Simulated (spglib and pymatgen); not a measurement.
Space group Fd-3m, origin choice 1 (No. 227); a = b = c = 7.492 Å, α = β = γ = 90.00°

| atom | site | symmetry | x | y | z |
|---|---|---|---|---|---|
| Tm | 8b | -43m | 0.5000 | 0.5000 | 0.5000 |
| Ir | 16c | .-3m | 0.1250 | 0.1250 | 0.1250 |

Q: How many optical modes are there at Γ, of which symmetry, and which show in IR and Raman spectra?

A: Point group m-3m, 6 atoms in the primitive cell, 18 modes. Γ = T2g + A2u + Eu + 3T1u + T2u. Acoustic: T1u. IR active: 2T1u. Raman active: T2g. Silent: A2u + Eu + T2u. (Labels as in phonopy's character tables, standard setting.)

Structure: Materials Project mp-30743, relaxed with DFT. Worked out with spglib and pymatgen to 0.01 Å.
